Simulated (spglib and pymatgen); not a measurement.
Space group C2/m (No. 12); a = 9.468 Å, b = 14.302 Å, c = 4.926 Å, α = γ = 90.00°, β = 98.53°

```
atom  site  symmetry       x       y       z
----  ----  --------  ------  ------  ------
Ta      4h         2  0.5000  0.2957  0.5000
Ta      4i         m  0.2610  0.0000  0.2431
F       8j         1  0.3706  0.0972  0.1455
F       4i         m  0.3467  0.0000  0.6132
F       8j         1  0.1225  0.0959  0.3800
F       4i         m  0.3724  0.5000  0.0776
F       8j         1  0.1211  0.2897  0.3745
F       8j         1  0.3873  0.3133  0.1575
```

Q: Expand the sites to the full conventional cell.

A: 48 atoms, in fractional coordinates:

```tsv
atom	x	y	z
Ta	0.0000	0.2043	0.5000
Ta	0.0000	0.7957	0.5000
Ta	0.5000	0.2957	0.5000
Ta	0.5000	0.7043	0.5000
Ta	0.2390	0.5000	0.7569
Ta	0.2610	0.0000	0.2431
Ta	0.7390	0.0000	0.7569
Ta	0.7610	0.5000	0.2431
F	0.1294	0.4028	0.8545
F	0.1294	0.5972	0.8545
F	0.3706	0.0972	0.1455
F	0.3706	0.9028	0.1455
F	0.6294	0.0972	0.8545
F	0.6294	0.9028	0.8545
F	0.8706	0.4028	0.1455
F	0.8706	0.5972	0.1455
F	0.1533	0.5000	0.3868
F	0.3467	0.0000	0.6132
F	0.6533	0.0000	0.3868
F	0.8467	0.5000	0.6132
F	0.1225	0.0959	0.3800
F	0.1225	0.9041	0.3800
F	0.3775	0.4041	0.6200
F	0.3775	0.5959	0.6200
F	0.6225	0.4041	0.3800
F	0.6225	0.5959	0.3800
F	0.8775	0.0959	0.6200
F	0.8775	0.9041	0.6200
F	0.1276	0.0000	0.9224
F	0.3724	0.5000	0.0776
F	0.6276	0.5000	0.9224
F	0.8724	0.0000	0.0776
F	0.1211	0.2897	0.3745
F	0.1211	0.7103	0.3745
F	0.3789	0.2103	0.6255
F	0.3789	0.7897	0.6255
F	0.6211	0.2103	0.3745
F	0.6211	0.7897	0.3745
F	0.8789	0.2897	0.6255
F	0.8789	0.7103	0.6255
F	0.1127	0.1867	0.8425
F	0.1127	0.8133	0.8425
F	0.3873	0.3133	0.1575
F	0.3873	0.6867	0.1575
F	0.6127	0.3133	0.8425
F	0.6127	0.6867	0.8425
F	0.8873	0.1867	0.1575
F	0.8873	0.8133	0.1575
```

Coordinates from mp-561197 of the Materials Project (computed, not measured). By spglib and pymatgen, symprec 0.01 Å.
